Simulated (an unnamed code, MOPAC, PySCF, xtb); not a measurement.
The molecule SiF+, closed-shell singlet (lowest of 2S+1 = 1, 3, 5 at CCSD(T)/def2-TZVPP on PBE0 minima; our sources give no spin for the ground state, which may be another).

The constants come from a fifth-degree fit in 1/R (seven points, main isotopes). Runs in def2 and cc sets follow the lowest solution found near the PBE0 minimum. The singlet is held restricted. HF and MP2 rows in def2 and cc sets belong to the determinant that coupled cluster picked by its CCSD energy.

The values were computed with the unnamed code (Gaussian basis) for Hartree–Fock, density functionals and correlated methods; MOPAC for PM6 (differences of heats of formation); PySCF for 3-21G rows, 6-31G* rows; xtb for the GFN methods. Values without a source in brackets are computed.

```tsv
level	r_e (Å)	ω_e (cm⁻¹)	B_e (cm⁻¹)	ω_e x_e (cm⁻¹)
PM6	1.541	614	0.628	20
GFN1-xTB	1.547	937	0.622	5.0
HF/3-21G	1.579	1077	0.597	4.3
HF/6-31G*	1.533	1104	0.634	4.4
HF/aug-cc-pV(T+d)Z	1.511	1108	0.653	5.1
HF/def2-TZVPP	1.512	1114	0.652	4.9
HF/aug-cc-pV(Q+d)Z	1.509	1115	0.654	5.0
SVWN5/def2-TZVPP	1.540	1016	0.629	4.9
PBE/def2-TZVPP	1.556	982	0.615	4.8
B97M-V/def2-TZVPP	1.531	1046	0.636	5.1
B3LYP/def2-TZVPP	1.542	1020	0.626	4.8
PBE0/def2-TZVPP	1.536	1037	0.631	4.8
BHLYP/def2-TZVPP	1.524	1073	0.642	4.9
CAM-B3LYP/def2-TZVPP	1.535	1044	0.633	4.8
wB97X-V/def2-TZVPP	1.539	1042	0.629	4.6
MP2/aug-cc-pV(T+d)Z	1.541	1029	0.627	4.7
MP2/def2-TZVPP	1.540	1042	0.628	4.6
MP2/aug-cc-pV(Q+d)Z	1.537	1039	0.630	4.7
MP2/def2-QZVPP	1.537	1041	0.631	4.7
MP2/CBS(aug-cc-pV(Q+d)Z, aug-cc-pV(5+d)Z)	1.535	1043	0.632	4.8
SCS-MP2/def2-TZVPP	1.538	1046	0.630	4.7
SCS-MP2/def2-QZVPP	1.535	1045	0.632	4.8
SCS-MP2/aug-cc-pV(5+d)Z	1.534	1046	0.633	4.8
CCSD/aug-cc-pV(T+d)Z	1.533	1052	0.634	4.8
CCSD/aug-cc-pV(Q+d)Z	1.529	1064	0.637	4.8
CCSD(T)/aug-cc-pV(T+d)Z	1.539	1032	0.629	4.9
CCSD(T)/def2-TZVPP	1.538	1046	0.630	4.8
CCSD(T)/aug-cc-pV(Q+d)Z	1.535	1044	0.633	4.9
CCSD(T)/def2-QZVPP	1.534	1046	0.633	4.9
CCSD(T)/CBS(aug-cc-pV(Q+d)Z, aug-cc-pV(5+d)Z)	1.532	1049	0.635	4.9
```

Correlated levels freeze the cores. CBS: X⁻³ extrapolation of the correlation energy, Hartree–Fock from the larger set. Rows in 3-21G, 6-31G* carry no dispersion term and start afresh at each structure (6-31G* with six Cartesian d functions). The state that PM6 reach isn't checked.

The unnamed code is a first-principles code.
